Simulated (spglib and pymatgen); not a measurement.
Space group Pnma (No. 62); a = 9.5144 Å, b = 4.5285 Å, c = 6.8409 Å, α = β = γ = 90.00°

```csv
atom,site,symmetry,x,y,z
K,4c,.m.,0.1772,0.2500,0.1194
Ga,4c,.m.,0.0229,0.2500,0.5688
```

Question: Decompose the zone-centre vibrations into irreducible representations and say which are IR or Raman active.

Answer: Point group mmm, 8 atoms in the primitive cell, 24 modes. Γ = 4Ag + 2B1g + 4B2g + 2B3g + 2Au + 4B1u + 2B2u + 4B3u. Acoustic: B1u + B2u + B3u. IR active: 3B1u + B2u + 3B3u. Raman active: 4Ag + 2B1g + 4B2g + 2B3g. Silent: 2Au. (Labels as in phonopy's character tables, standard setting.)

Structure: Materials Project mp-1078864, relaxed with DFT. By spglib and pymatgen, symprec 0.01 Å.
